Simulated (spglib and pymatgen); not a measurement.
Space group P6₃/mmc (No. 194); a = 7.245 Å, b = 7.245 Å, c = 5.585 Å, α = 90.00°, β = 90.00°, γ = 120.00°

| atom | site | symmetry | x | y | z |
|---|---|---|---|---|---|
| Sm | 2d | -6m2 | 0.6667 | 0.3333 | 0.2500 |
| Er | 6h | mm2 | 0.1648 | 0.3296 | 0.2500 |

### Question
How many optical modes are there at Γ, of which symmetry, and which show in IR and Raman spectra?

### Answer
Point group 6/mmm, 8 atoms in the primitive cell, 24 modes. Γ = A1g + A2g + 2B1g + E1g + 3E2g + 2A2u + B1u + B2u + 3E1u + E2u. Acoustic: A2u + E1u. IR active: A2u + 2E1u. Raman active: A1g + E1g + 3E2g. Silent: A2g + 2B1g + B1u + B2u + E2u. (Labels as in phonopy's character tables, standard setting.)

Structure: Materials Project mp-978927, relaxed with DFT. By spglib and pymatgen, symprec 0.01 Å.
